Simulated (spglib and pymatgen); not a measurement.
## SrSi2: a form to analyse

Space group P4₁32 (No. 213); a = b = c = 6.5639 Å, α = β = γ = 90.00°

```csv
atom,site,symmetry,x,y,z
Sr,4a,.32,0.3750,0.3750,0.3750
Si,8c,.3.,0.0779,0.0779,0.0779
```

Task: List the strongest reflections for Cu Kα radiation (λ = 1.54184 Å).

Result: Simulated powder pattern, Cu Kα, λ = 1.54184 Å (kinematic, ideal powder, no thermal factors, no anomalous dispersion; the 30 strongest lines at most, above 1 %, up to 2θ = 90°):

| 2θ (°) | d (Å) | I/Imax (%) | hkl |
|---|---|---|---|
| 19.12 | 4.641 | 10 | (110) |
| 23.47 | 3.790 | 4.6 | (111) |
| 30.45 | 2.935 | 100 | (210) |
| 33.44 | 2.680 | 61 | (211) |
| 38.80 | 2.321 | 1.5 | (220) |
| 41.26 | 2.188 | 5.2 | (221) |
| 43.60 | 2.076 | 3.1 | (310) |
| 45.85 | 1.979 | 19 | (311) |
| 48.01 | 1.895 | 5.6 | (222) |
| 50.11 | 1.821 | 6.4 | (320) |
| 52.14 | 1.754 | 35 | (321) |
| 56.04 | 1.641 | 9.9 | (400) |
| 57.93 | 1.592 | 4.5 | (410)+(322) |
| 59.77 | 1.547 | 6.8 | (411)+(330) |
| 61.59 | 1.506 | 9.6 | (331) |
| 65.12 | 1.432 | 18 | (421) |
| 66.85 | 1.399 | 3.0 | (332) |
| 73.58 | 1.287 | 9.0 | (431)+(510) |
| 75.22 | 1.263 | 3.5 | (333)+(511) |
| 78.47 | 1.219 | 19 | (520)+(432) |
| 80.07 | 1.198 | 4.1 | (521) |
| 83.27 | 1.160 | 5.0 | (440) |
| 86.44 | 1.126 | 2.6 | (433)+(530) |
| 88.03 | 1.110 | 2.3 | (531) |
| 89.61 | 1.094 | 1.5 | (442) |

Structure: Materials Project mp-14172, relaxed with DFT. (spglib and pymatgen; tolerance 0.01 Å.)
